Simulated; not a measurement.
## Relaxing random alloy of the monoclinic HfO2-TiO2 line, x = 0.375 (96 atoms)

Wanted: the relaxed structure of random alloy of the monoclinic HfO2-TiO2 line, x = 0.375 (96 atoms) and its electronic structure.

Method: Kohn-Sham DFT, PBE, PAW (set soft_2), plane waves.

This is a report of a sequence of runs, with most program output left out.

## Step 1: Set-up

The cell holds 96 atoms: 20 Hf, 12 Ti and 64 O. Its edges and angles: a = 10.087 Å, b = 10.185 Å, c = 10.440 Å, α = 90.0°, β = 99.6°, γ = 90.0°. It derives from HfO2 (monoclinic HfO2-TiO2) and TiO2, repeated 2×2×2. Monoclinic HfO2-TiO2: 96 atoms, 12 of 32 Hf sites given to Ti at random, cell and internal coordinates interpolated linearly between the end members (Vegard's rule); not relaxed, displaced by a Gaussian of 0.02 Å. Lattice constants are starting values near those of PBE.

Before any run, some limits are plain. The host structure and its lattice constant were typed by rule, without a check against the phase diagram. No spin–orbit coupling is included, so levels derived from the heavy atoms are approximate.

## Step 2: Single point at the start

A single point comes first, to see the forces before anything moves.

The input, input.yaml:

```yaml
crystal:
  lattice:
    - [10.08725, 0.0, 0.0]
    - [0.0, 10.18538, 0.0]
    - [-1.74115, 0.0, 10.29429]
  atoms:
    - { symbol: Hf, position: [0.14079, 0.01865, 0.10297] }
    - { symbol: Ti, position: [0.35935, 0.27155, 0.14153] }
    - { symbol: Ti, position: [0.36582, 0.47866, 0.39662] }
    - { symbol: Hf, position: [0.13656, 0.23302, 0.35] }
    - { symbol: O, position: [0.03674, 0.16525, 0.1757] }
    - { symbol: O, position: [0.46052, 0.41566, 0.07479] }
    - { symbol: O, position: [0.46271, 0.33514, 0.32436] }
    - { symbol: O, position: [0.03944, 0.08577, 0.42448] }
    - { symbol: O, position: [0.22624, 0.37766, 0.23976] }
    - { symbol: O, position: [0.27382, 0.12847, 0.01103] }
    - { symbol: O, position: [0.2739, 0.12022, 0.25866] }
    - { symbol: O, position: [0.22282, 0.36968, 0.48998] }
    - { symbol: Hf, position: [0.13609, 0.02031, 0.60722] }
    - { symbol: Hf, position: [0.36342, 0.26947, 0.64428] }
    - { symbol: Ti, position: [0.36079, 0.48347, 0.8961] }
    - { symbol: Hf, position: [0.13719, 0.23052, 0.85808] }
    - { symbol: O, position: [0.03734, 0.16721, 0.67408] }
    - { symbol: O, position: [0.46218, 0.41376, 0.57582] }
    - { symbol: O, position: [0.46287, 0.33515, 0.82813] }
    - { symbol: O, position: [0.03914, 0.08456, 0.92522] }
    - { symbol: O, position: [0.22318, 0.38146, 0.741] }
    - { symbol: O, position: [0.27488, 0.12996, 0.50985] }
    - { symbol: O, position: [0.27848, 0.12398, 0.76425] }
    - { symbol: O, position: [0.22156, 0.36816, 0.98902] }
    - { symbol: Ti, position: [0.13817, 0.52157, 0.10461] }
    - { symbol: Hf, position: [0.35852, 0.76925, 0.14761] }
    - { symbol: Ti, position: [0.36263, 0.98165, 0.39557] }
    - { symbol: Ti, position: [0.13749, 0.73052, 0.3548] }
    - { symbol: O, position: [0.03717, 0.66623, 0.1722] }
    - { symbol: O, position: [0.46413, 0.91624, 0.07869] }
    - { symbol: O, position: [0.46525, 0.83436, 0.32577] }
    - { symbol: O, position: [0.03576, 0.58483, 0.42365] }
    - { symbol: O, position: [0.22361, 0.87909, 0.2388] }
    - { symbol: O, position: [0.27729, 0.62812, 0.01238] }
    - { symbol: O, position: [0.27593, 0.62217, 0.25787] }
    - { symbol: O, position: [0.22452, 0.87245, 0.48815] }
    - { symbol: Hf, position: [0.13676, 0.51991, 0.60133] }
    - { symbol: Hf, position: [0.36259, 0.77151, 0.64433] }
    - { symbol: Ti, position: [0.36293, 0.97757, 0.89592] }
    - { symbol: Hf, position: [0.13468, 0.73235, 0.85479] }
    - { symbol: O, position: [0.03738, 0.66448, 0.67597] }
    - { symbol: O, position: [0.46731, 0.91235, 0.5789] }
    - { symbol: O, position: [0.46582, 0.83466, 0.82417] }
    - { symbol: O, position: [0.03851, 0.58364, 0.92233] }
    - { symbol: O, position: [0.22233, 0.88008, 0.74154] }
    - { symbol: O, position: [0.27388, 0.63002, 0.50778] }
    - { symbol: O, position: [0.27703, 0.62109, 0.75964] }
    - { symbol: O, position: [0.22455, 0.87271, 0.99146] }
    - { symbol: Hf, position: [0.63883, 0.02012, 0.10415] }
    - { symbol: Hf, position: [0.8637, 0.27031, 0.14733] }
    - { symbol: Ti, position: [0.86198, 0.47537, 0.39802] }
    - { symbol: Hf, position: [0.64205, 0.23102, 0.35381] }
    - { symbol: O, position: [0.53674, 0.16577, 0.17353] }
    - { symbol: O, position: [0.96044, 0.41498, 0.07456] }
    - { symbol: O, position: [0.96366, 0.33342, 0.32746] }
    - { symbol: O, position: [0.53673, 0.08594, 0.42391] }
    - { symbol: O, position: [0.72863, 0.37528, 0.23874] }
    - { symbol: O, position: [0.7772, 0.13396, 0.00952] }
    - { symbol: O, position: [0.77603, 0.12056, 0.26259] }
    - { symbol: O, position: [0.72382, 0.37234, 0.48938] }
    - { symbol: Ti, position: [0.6354, 0.02047, 0.60498] }
    - { symbol: Hf, position: [0.86461, 0.26963, 0.6448] }
    - { symbol: Ti, position: [0.86346, 0.48062, 0.89655] }
    - { symbol: Ti, position: [0.63773, 0.23243, 0.85472] }
    - { symbol: O, position: [0.541, 0.16818, 0.67478] }
    - { symbol: O, position: [0.95991, 0.41718, 0.57732] }
    - { symbol: O, position: [0.96447, 0.33605, 0.82572] }
    - { symbol: O, position: [0.53929, 0.0829, 0.9273] }
    - { symbol: O, position: [0.72131, 0.37554, 0.73679] }
    - { symbol: O, position: [0.77439, 0.1268, 0.5138] }
    - { symbol: O, position: [0.77523, 0.11836, 0.76217] }
    - { symbol: O, position: [0.72363, 0.36857, 0.9917] }
    - { symbol: Hf, position: [0.63946, 0.519, 0.10673] }
    - { symbol: Hf, position: [0.86267, 0.77303, 0.14698] }
    - { symbol: Hf, position: [0.86493, 0.98036, 0.39363] }
    - { symbol: Hf, position: [0.64254, 0.72908, 0.35361] }
    - { symbol: O, position: [0.53569, 0.6656, 0.17397] }
    - { symbol: O, position: [0.964, 0.9173, 0.07998] }
    [... 12 atom lines left out ...]
    - { symbol: O, position: [0.96491, 0.83703, 0.82797] }
    - { symbol: O, position: [0.53846, 0.58228, 0.92181] }
    - { symbol: O, position: [0.72156, 0.88142, 0.73951] }
    - { symbol: O, position: [0.77813, 0.62746, 0.50915] }
    - { symbol: O, position: [0.77571, 0.62281, 0.76012] }
    - { symbol: O, position: [0.72498, 0.87103, 0.99034] }
kpoints:
  mp_grid: { grid: [2, 2, 2] }
hamiltonian:
  xc: pbe
scf:
  occupations: { method: fermi_dirac, width: 0.025 }
output:
  forces: true
```

Started as:

```console
$ dft run input.yaml --threads 6 --pin off --max-ram 102400MiB --backend cuda --events-out ev --progress --plain --runs-dir out
```

Run time: 6.4 s. Hardware: 1 × NVIDIA H100 80GB HBM3 with 6 threads of AMD EPYC 7R13 (Zen 3), shared host; peak memory 1.4 GiB; 13 s of CPU time.

That memory is the host's; the program planned up to 17.1 GiB on the GPU.

Numbers from this run:

```
free energy            : -380889.1502 eV
free energy per atom   : -3967.5953 eV/atom
SCF cycles             : 11
r.m.s. force component : 0.841 eV/Å
longest force          : 2.81 eV/Å
Fermi energy           : 13.65 eV
```

The r.m.s. force component of 0.84 eV/Å sets the starting point.

Neighbours are counted within 2.82 Å (O-Hf), 2.64 Å (O-Ti).

Length of the force by element and coordination:

```tsv
element	coordination	atoms	mean length of the force (eV/Å)	spread	least	most
Hf	all	20	1.26	0.541	0.302	2.16
O	all	64	1.43	0.660	0.180	2.81
O	3	32	1.73	0.707	0.278	2.81
O	4	32	1.12	0.426	0.180	1.92
Ti	all	12	0.796	0.199	0.484	1.11
```

## Step 3: Cell and atoms relaxed

Cell and atoms are freed together, to release stress as well as forces.

input.yaml, as its differences from that of step 2:

```diff
@@ -15 +15,5 @@
   forces: true
+relax:
+  f_tol: 0.04
+  max_steps: 150
+  cell: {}
```

The job ended after 42 s (1 × NVIDIA H100 80GB HBM3 with 6 threads; peak memory 1.5 GiB).

That memory is the host's; the program planned up to 17.5 GiB on the GPU.

The program notes that the band table was not solved further than the SCF left it.

The steps of the relaxation:

```tsv
step	energy less that of the first step (eV)	largest force component (eV/Å)	pressure (GPa)	volume (Å³)
1	0.0000	2.2636	4.00	1057.66
2	-3.8012	0.8172	-2.32	1071.56
3	-4.6319	1.0128	-0.24	1066.85
4	-4.9386	0.5416	-0.83	1077.77
5	-5.1282	0.2778	0.13	1074.89
6	-5.1456	0.0606	0.00	1076.57
7	-5.1325	0.0862	0.00	1077.28
8	-5.1471	0.0361	-0.03	1077.08
9	-5.1480	0.0084	0.00	1077.10
10*	-5.2735	0.0080	0.19	1077.10
11	-5.2674	0.0401	0.03	1079.12
12	-5.2682	0.0103	0.00	1079.27
13*	-5.2796	0.0104	0.00	1079.27
```

Relaxation steps marked * repeat the geometry before them on a plane-wave basis chosen anew for their cell, so energy and pressure can jump there. Relaxation step 7 was tried and not accepted.

```tsv
cell as run	before	after	change
a (Å)	10.087	10.104	+0.2 %
b (Å)	10.185	10.173	-0.1 %
c (Å)	10.440	10.633	+1.8 %
α (°)	90.00	89.01	-1.1 %
β (°)	99.60	98.94	-0.7 %
γ (°)	90.00	89.08	-1.0 %
volume (Å³/atom)	11.02	11.24	+2.0 %
```

The atoms that moved most (Å, as changes of fractional coordinates times the final cell):

```tsv
atom	dx	dy	dz	length
O9	-0.102	-0.120	-0.358	0.391
O24	0.126	0.159	-0.198	0.283
O35	0.059	-0.047	0.259	0.269
O12	0.138	0.120	-0.173	0.251
O29	0.044	-0.226	0.094	0.249
O94	-0.003	0.164	0.171	0.237
O33	-0.102	-0.196	-0.082	0.236
O34	-0.200	0.015	0.115	0.231
```

The relaxation changed the energy by -55.0 meV/atom, and atoms moved by 0.16 Å r.m.s., 0.39 Å at most.

## Step 4: Structure statistics after relaxation

Bonds before and after, by the cutoffs listed below:

```tsv
pair	bonds before	bonds after	mean before (Å)	mean after (Å)	spread before (Å)	spread after (Å)
O-Hf	140	140	2.113	2.154	0.081	0.092
O-Ti	84	84	2.113	2.100	0.077	0.212
```

Density 7.95 g/cm³, 11.24 Å³ an atom.

Pair distribution functions g(r), in bins of 0.2 Å:

```tsv
r (Å)	total	O-O	O-Hf	O-Ti	Hf-Hf	Hf-Ti	Ti-Ti
1.80	0.24	0.00	0.00	1.47	0.00	0.00	0.00
2.00	2.13	0.00	3.71	6.58	0.00	0.00	0.00
2.20	1.83	0.00	5.72	1.41	0.00	0.00	0.00
2.40	0.60	0.56	0.73	0.89	0.00	0.00	0.00
2.60	1.23	2.58	0.00	0.51	0.00	0.00	0.00
2.80	1.31	2.91	0.00	0.07	0.00	0.00	0.00
3.00	0.72	1.61	0.00	0.00	0.00	0.00	0.00
3.20	0.42	0.69	0.00	0.00	0.00	1.19	2.87
3.40	0.94	0.57	0.20	0.09	6.31	6.00	2.04
3.60	0.99	0.71	1.01	1.28	1.20	1.96	1.43
3.80	1.25	0.81	1.61	1.54	1.01	2.22	1.67
4.00	1.29	1.20	1.40	1.07	2.17	1.46	1.08
4.20	1.16	1.14	1.23	1.82	0.00	0.10	0.35
4.40	1.03	0.58	1.59	1.61	0.54	0.37	0.91
4.60	0.93	0.52	1.62	1.40	0.31	0.00	0.29
4.80	0.81	0.66	1.20	1.12	0.00	0.00	0.00
5.00	0.84	1.06	0.64	0.34	1.11	1.35	0.95
5.20	1.06	1.52	0.47	0.68	1.36	1.14	1.34
5.40	1.12	1.61	0.73	0.84	0.60	0.56	0.83
5.60	0.97	1.00	1.05	0.89	0.61	0.86	1.14
5.80	0.98	0.72	1.04	1.15	1.91	1.49	1.23
6.00	0.86	1.06	0.65	0.79	0.66	0.69	0.83
6.20	1.02	1.31	0.72	0.64	1.11	1.25	1.08
6.40	1.14	0.99	1.26	0.97	1.62	2.02	0.88
6.60	0.99	0.65	1.21	1.37	1.04	1.31	1.24
6.80	0.94	0.75	1.18	1.11	0.74	0.81	0.77
7.00	0.77	0.71	0.86	1.03	0.30	0.47	0.24
7.20	1.17	1.18	1.07	1.00	1.70	1.62	1.16
```

Bonds by pair of elements; cutoffs follow the first minimum of g(r), held within bounds set by covalent radii, and pairs that aren't listed don't count as bonded:

```tsv
pair A-B	cutoff (Å)	bonds	mean length (Å)	spread (Å)	shortest (Å)	B about A	A about B
O-Hf	2.82	140	2.15	0.092	2.01	2.19	7
O-Ti	3.01	84	2.1	0.212	1.82	1.31	7
```

How many atoms have how many bonded neighbours:

```tsv
element	mean	3	4	7
Hf	7	0	0	20
O	3.5	32	32	0
Ti	7	0	0	12
```

Bond angles (no mean is given where the spread exceeds 20°):

```tsv
angle	count	mean (°)	spread (°)
O-Hf-O	420	-	-
O-Ti-O	252	-	-
Hf-O-Ti	150	113	15.1
Hf-O-Hf	105	112	14.5
Ti-O-Ti	33	113	15.5
```

Bond length by coordination (bonds to H left out):

```tsv
element	coordination	atoms	mean bond length (Å)
O	3	32	2.05
O	4	32	2.20
```

First main peaks of g(r), for some of the pairs, lie near 2.72 Å (O-O), 2.13 Å (O-Hf), 1.98 Å (O-Ti), 3.42 Å (Hf-Hf), 3.42 Å (Hf-Ti) and 3.28 Å (Ti-Ti). By these cutoffs all Hf atoms have 7, 50 % of O atoms have 3 and as many 4 and all Ti atoms have 7 bonded neighbours.

## Step 5: Single point at the relaxed geometry

One more single point at the end of the walk gives the fuller output and checks the residual forces.

The input, input.yaml:

```yaml
crystal:
  lattice:
    - [10.10333, 0.08084, 0.04447]
    - [0.08163, 10.17176, 0.1036]
    - [-1.69855, 0.09075, 10.49623]
  atoms:
    - { symbol: Hf, position: [0.14109, 0.02069, 0.10882] }
    - { symbol: Ti, position: [0.35711, 0.28379, 0.13465] }
    - { symbol: Ti, position: [0.37603, 0.48657, 0.40237] }
    - { symbol: Hf, position: [0.14456, 0.22952, 0.35311] }
    [... 86 atom lines left out ...]
    - { symbol: O, position: [0.96319, 0.83554, 0.81921] }
    - { symbol: O, position: [0.52102, 0.59049, 0.92902] }
    - { symbol: O, position: [0.72394, 0.88042, 0.72967] }
    - { symbol: O, position: [0.78043, 0.6434, 0.52525] }
    - { symbol: O, position: [0.77948, 0.61231, 0.77378] }
    - { symbol: O, position: [0.72262, 0.87295, 0.98726] }
kpoints:
  mp_grid: { grid: [2, 2, 2] }
hamiltonian:
  xc: pbe
scf:
  occupations: { method: fermi_dirac, width: 0.025 }
output:
  forces: true
  stress: true
  populations: true
  dos:
    method: { smearing: { sigma: 0.08 } }
    de: 0.05
    projected: { site_lists: { Hf: [Hf], O: [O], Ti: [Ti] } }
  eigenvalues: true
  write_density: true
  write_potential: true
  volumetric_format: npy
```

Elapsed: 11 s, on 1 × NVIDIA H100 80GB HBM3 with 6 threads; peak memory 2.8 GiB.

That memory is the host's; the program planned up to 19.3 GiB on the GPU.

Read from the output:

```yaml
free_energy: -380894.4298 eV
free_energy_per_atom: -3967.6503 eV/atom
scf_cycles: 11
pressure: 0.002084 GPa
r_m_s_force_component: 0.00311 eV/Å
longest_force: 0.01194 eV/Å
fermi_energy: 13.45 eV
spacing_of_highest_filled_and_lowest_empty_level: 2.662 eV
spilling_of_the_projection: 0.002762
```

Löwdin charges by element and coordination (they lack the spilled electrons, 0.030 e an atom on average):

```tsv
element	coordination	atoms	mean charge (e)	spread	least	most
Hf	all	20	1.41	0.0113	1.39	1.44
O	all	64	-0.656	0.0321	-0.710	-0.596
O	3	32	-0.627	0.0163	-0.651	-0.596
O	4	32	-0.685	0.011	-0.710	-0.661
Ti	all	12	1.38	0.0102	1.37	1.40
```

Density of states as counts of states in windows of 1 eV (from the Fermi level), total and the larger projections:

```tsv
from (eV)	to (eV)	total	O p	Ti d	Hf d	Hf f
-14	-12	0.0	0.0	0.0	0.0	0.0
-12	-11	280.0	1.0	0.0	0.1	278.5
-11	-7	0.0	0.0	0.0	0.0	0.0
-7	-6	20.2	14.1	1.3	3.1	0.0
-6	-5	86.5	61.9	7.6	13.0	0.2
-5	-4	69.1	53.3	5.5	6.8	0.2
-4	-3	78.3	64.1	5.1	5.8	0.2
-3	-2	95.1	84.3	3.8	4.3	0.3
-2	-1	34.7	32.5	0.7	0.9	0.1
-1	1	0.0	0.0	0.0	0.0	0.0
1	2	33.8	3.7	27.7	1.5	0.0
2	3	38.9	5.9	28.9	2.5	0.0
3	4	50.4	7.5	20.6	18.2	0.0
```

Between -26 and -14 eV lie 128 more states.

The stored curve holds about 792 of the 1048 electrons; the rest, give or take the few that broadening carries across the Fermi level, lie in deeper levels below its range.

The levels nearest the highest filled one (over half full), pooled over k-points and spins:

```tsv
level less the highest filled one (eV)	occupation
-0.0924	2
-0.0766	2
-0.0687	2
-0.0649	2
-0.002	2
0	2
2.66	0
2.67	0
2.68	0
2.68	0
2.68	0
2.68	0
```

Electrostatic potential energy in the bc plane at fractional x = 0.139, with atoms of Hf and Ti within 0.2 Å of it. With pseudopotentials it is smooth inside the atoms' cores, unlike the true potential.

Ten even steps from '0' (-27 eV) to '9' (18 eV), each cell a mean:
```
99998877899999999998777899999
99987422478999999975223689999
99984000158999999861000379999
99973010048999999851010269999
99986200268999999873101479999
99998755789999999987656889999
77889988999998777899889998988
22578999999985323689999999874
00158999999862000278999999740
10048999999861010268999999730
00268999999973101478999999852
55789999999987656789999999986
88998877899999988998888999999
99987433578999999986435799999
99984000158999999963001489999
99973011047999999862000379999
99985200268999999974112689999
99998655689999999998667899999
77889888998899889999999988988
22478999998887556899999999874
00158999999973101589999999740
10048999999861000489999999730
00368999999973102589999999862
56789999999987556899999999987
```
Columns run along b (10.2 Å; values clipped at the 3rd and 97th percentile), rows up along c (10.6 Å). Atoms in or near the plane, at fractional coordinates: Hf at (0.02, 0.11), Hf at (0.23, 0.35), Hf at (0.02, 0.61), Hf at (0.23, 0.86), Ti at (0.52, 0.09), Ti at (0.72, 0.36), Hf at (0.52, 0.60), Hf at (0.73, 0.86).

Valence density in the bc plane at fractional x = 0.139, with atoms of Hf and Ti within 0.2 Å of it. It is the smooth field of the valence electrons, not physical close to the nuclei.

Ten steps, logarithmic in the rise over the least value, from '_' (0 e/Å³) to '@' (29 e/Å³), each cell a mean:
```
__..............__........______............____........__
____....::==++++--........________....--++++==::......____
______..--##@@%%**--..______________::**%%@@##==..________
______..==##@@@@##--..______________::**@@@@%%++..________
________::++####++::________________..==**##**--..________
________....::::........______________..::::::....::..____
............______..::::....__....__......____..::::::....
++++--......______........::==++==::....________..::::::--
@@%%**--..____________..::++%%@@%%==..____________....==##
@@@@##--________________::**@@@@%%++::______________..==##
####++::________________..==**##**--..________________::++
::::....______________......::--::....____________........
____..........____........______......__________........__
____......--++==--........______......::----::........____
______..--##%%%%**--..______________..==****++::..________
______..==##@@@@##--________________..++####**--__________
________::++####++::________________..--++++==::..________
________..::----::......____________............::::..____
............____..::::::..________........____..::--::....
++++--....________::::::::..::::........______....::::::==
@@%%**--__________......::==****++::..____________....==##
@@@@##--________________..++####**--..______________..==##
####++::________________..--++**++::__________________::++
::::....______________......::::......____________........
```
Columns run along b (10.2 Å), rows up along c (10.6 Å). Atoms in or near the plane, at fractional coordinates: Hf at (0.02, 0.11), Hf at (0.23, 0.35), Hf at (0.02, 0.61), Hf at (0.23, 0.86), Ti at (0.52, 0.09), Ti at (0.72, 0.36), Hf at (0.52, 0.60), Hf at (0.73, 0.86).

Mean Löwdin charges: Hf +1.41, O -0.66, Ti +1.38 e. The largest share in the top eV of filled states is O p (93 % of the projected weight), and in the lowest eV of empty states Ti d (81 % of the projected weight).

Local excerpt of 10 atoms (numbers count through the whole input) about Ti63, one of the 12 Ti atoms; x, y, z are measured from there.

```tsv
atom	x	y	z	distance (Å)	bonds	Löwdin charge (e)
Ti63	0.00	0.00	0.00	0.00	7	1.37
O67	1.12	-1.24	-0.78	1.84	3	-0.61
O44	1.52	1.17	0.40	1.96	3	-0.62
O95	-0.68	1.43	-1.23	2.00	4	-0.68
O54	0.71	-0.61	1.79	2.02	3	-0.62
O72	-1.58	-1.03	0.84	2.06	4	-0.69
O69	-1.24	-1.03	-1.67	2.32	4	-0.68
O82	-1.16	1.59	1.34	2.39	4	-0.69
Ti25	2.26	0.50	2.14	3.15	7	1.38
Hf50	-0.55	-2.00	2.59	3.32	7	1.41
```

The column of bonds counts only the pairs O-Hf within 2.82 Å, O-Ti within 3.01 Å; other neighbours, such as metal atoms beside each other in a compound, aren't counted, and periodic images can show an atom twice.

## Step 6: K-mesh 3×3×3

Large cells are often run on few k-points; this run checks whether the reference had enough.

input.yaml, as its differences from that of step 5:

```diff
@@ -8,3 +8,3 @@
 kpoints:
-  mp_grid: { grid: [2, 2, 2] }
+  mp_grid: { grid: [3, 3, 3] }
 hamiltonian:
@@ -22,4 +22 @@
   eigenvalues: true
-  write_density: true
-  write_potential: true
-  volumetric_format: npy
```

Elapsed: 15 s, on 1 × NVIDIA H100 80GB HBM3 with 6 threads; peak memory 2.9 GiB; 42 s of CPU time.

That memory is the host's; the program planned up to 31 GiB on the GPU.

Geometry and reference: those of the single point at the relaxed geometry.

Forces differ from those of the single point at the relaxed geometry by 0.061 meV/Å r.m.s.

[end of part 1 of 2]

[Logs are printed without paths, hosts, clocks, repeated set-up lines and the standing remarks that a program may print on its own settings, such as how far it seeks lower states.]

[Hosts, paths, dates, database ids (printed as entryN), source tags and the programs' standing remarks are cut or masked in the printed files.]
